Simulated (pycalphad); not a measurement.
All values are pycalphad results on the COST 507 light-alloy database (1999) (1 atm), not direct measurements. These are 1990s assessments: newer ones move some temperatures and phases. Kinetics are ignored, which matters at the lower temperatures.

Molar enthalpy of Al-25.2Ce (at.%) in equilibrium (SER reference):

| T (K) | H (kJ/mol) | phases |
|---|---|---|
| 1750 | 24.82 | LIQUID |
| 1700 | 23.04 | LIQUID |
| 1650 | 15.69 | LIQUID + AL2_CEND |
| 1550 | 7.62 | LIQUID + AL2_CEND |
| 1500 | -5.88 | AL11_CEND3H + AL2_CEND |
| 1450 | -7.56 | AL11_CEND3H + AL2_CEND |
| 1350 | -11.26 | AL3_CEND + AL2_CEND |
| 1250 | -14.64 | AL3_CEND + AL2_CEND |
| 1150 | -18.02 | AL3_CEND + AL2_CEND |
| 1050 | -21.41 | AL3_CEND + AL2_CEND |
| 950 | -24.82 | AL3_CEND + AL2_CEND |
| 850 | -28.20 | AL3_CEND + AL2_CEND |
| 750 | -31.38 | AL3_CEND + AL2_CEND |
| 650 | -34.40 | AL3_CEND + AL2_CEND |
| 550 | -37.28 | AL3_CEND + AL2_CEND |

Cooling from 1700 K to 1500 K, across the freezing range, releases 28.9 kJ/mol, or 521 J/g. The slope is 36 J/(mol K) in the liquid and 34 J/(mol K) just below the solidus, where it includes any heat of precipitation. Liquidus 1694 K, solidus 1511 K. Changes were sought between steps of 50 K, so a narrower field can be missed.

Database names, with the compositions (at.%) that they take in these runs: AL2_CEND: Al 67 Ce 33; AL11_CEND3H: Al 79 Ce 21; AL3_CEND: Al 75 Ce 25.
